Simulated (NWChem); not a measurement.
Two isomers of C$_{2}$H$_{6}$O$_{2}$Si, each optimised at PBE0/def2-SVP with NWChem. Flexible species stand in one conformer each, which need not be the lowest. 

A: [SiH2]1OC[C@@H]1O
B: [SiH3]OCC=O

Question: Which is lower in energy, by how much, and how do their other properties compare?

Answer: B is lower by 6.3 kcal/mol in electronic energy; with zero-point energies, B − A = -9.2 kcal/mol.
|  | A | B |
|---|---|---|
| highest occupied level (eV) | -7.11 | -7.43 |
| orbital gap (eV) | 7.08 | 6.92 |
| dipole (D) | 2.57 | 3.27 |
| highest harmonic frequency (cm⁻¹) | 3893 | 3012 |
| zero-point energy (kcal/mol) | 51.0 | 48.1 |
